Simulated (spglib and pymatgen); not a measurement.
TaBiO$_{4}$ in Pnna

Space group Pnna (No. 52); a = 5.662 Å, b = 11.793 Å, c = 4.980 Å, α = β = γ = 90.00°

```csv
atom,site,symmetry,x,y,z
Ta,4d,2..,0.3660,0.2500,0.2500
Bi,4c,..2,0.2500,0.0000,0.7238
O,8e,1,0.0836,0.5978,0.0872
O,8e,1,0.6450,0.1948,0.0066
```

List all atoms of the conventional cell.

24 atoms, in fractional coordinates:

| atom | x | y | z |
|---|---|---|---|
| Ta | 0.1340 | 0.7500 | 0.2500 |
| Ta | 0.3660 | 0.2500 | 0.2500 |
| Ta | 0.6340 | 0.7500 | 0.7500 |
| Ta | 0.8660 | 0.2500 | 0.7500 |
| Bi | 0.2500 | 0.0000 | 0.7238 |
| Bi | 0.2500 | 0.5000 | 0.7762 |
| Bi | 0.7500 | 0.0000 | 0.2762 |
| Bi | 0.7500 | 0.5000 | 0.2238 |
| O | 0.0836 | 0.5978 | 0.0872 |
| O | 0.0836 | 0.9022 | 0.4128 |
| O | 0.4164 | 0.0978 | 0.4128 |
| O | 0.4164 | 0.4022 | 0.0872 |
| O | 0.5836 | 0.5978 | 0.9128 |
| O | 0.5836 | 0.9022 | 0.5872 |
| O | 0.9164 | 0.0978 | 0.5872 |
| O | 0.9164 | 0.4022 | 0.9128 |
| O | 0.1450 | 0.1948 | 0.9934 |
| O | 0.1450 | 0.3052 | 0.5066 |
| O | 0.3550 | 0.6948 | 0.5066 |
| O | 0.3550 | 0.8052 | 0.9934 |
| O | 0.6450 | 0.1948 | 0.0066 |
| O | 0.6450 | 0.3052 | 0.4934 |
| O | 0.8550 | 0.6948 | 0.4934 |
| O | 0.8550 | 0.8052 | 0.0066 |

Coordinates from mp-30900 of the Materials Project (computed, not measured). By spglib and pymatgen, symprec 0.01 Å.
